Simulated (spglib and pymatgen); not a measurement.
**H2 in I4/mmm**

Space group I4/mmm (No. 139); a = b = 3.3831 Å, c = 4.1170 Å, α = β = γ = 90.00°

| atom | site | symmetry | x | y | z |
|---|---|---|---|---|---|
| H | 4e | 4mm | 0.0000 | 0.0000 | 0.0901 |

In a 2×2×2 supercell of the conventional cell, repeated periodically, the H atom at (0.0000, 0.0000, 0.0901) of the first cell is removed; no atom relaxes.

Problem. Give the symmetry of the changed crystal and its independent sites.

Solution. Tetragonal, point group 4mm (order 8, from 16), Pearson symbol tP31. Sites in one of the equivalent settings:

Space group P4mm (No. 99); a = 6.766 Å, b = 6.766 Å, c = 8.234 Å, α = 90.00°, β = 90.00°, γ = 90.00°

| atom | site | symmetry | x | y | z |
|---|---|---|---|---|---|
| H | 1a | 4mm | 0.0000 | 0.0000 | 0.4549 |
| H | 1a | 4mm | 0.0000 | 0.0000 | 0.9549 |
| H | 2c | 2mm. | 0.0000 | 0.5000 | 0.4549 |
| H | 2c | 2mm. | 0.0000 | 0.5000 | 0.9549 |
| H | 1b | 4mm | 0.5000 | 0.5000 | 0.4549 |
| H | 1b | 4mm | 0.5000 | 0.5000 | 0.9549 |
| H | 1a | 4mm | 0.0000 | 0.0000 | 0.5451 |
| H | 2c | 2mm. | 0.0000 | 0.5000 | 0.0451 |
| H | 2c | 2mm. | 0.0000 | 0.5000 | 0.5451 |
| H | 1b | 4mm | 0.5000 | 0.5000 | 0.0451 |
| H | 1b | 4mm | 0.5000 | 0.5000 | 0.5451 |
| H | 4d | ..m | 0.2500 | 0.2500 | 0.2049 |
| H | 4d | ..m | 0.2500 | 0.2500 | 0.7049 |
| H | 4d | ..m | 0.2500 | 0.2500 | 0.2951 |
| H | 4d | ..m | 0.2500 | 0.2500 | 0.7951 |

The structure is the DFT-relaxed one (GGA, GGA+U or r2SCAN) of Materials Project entry mp-632291. Analysis: spglib and pymatgen, 0.01 Å.
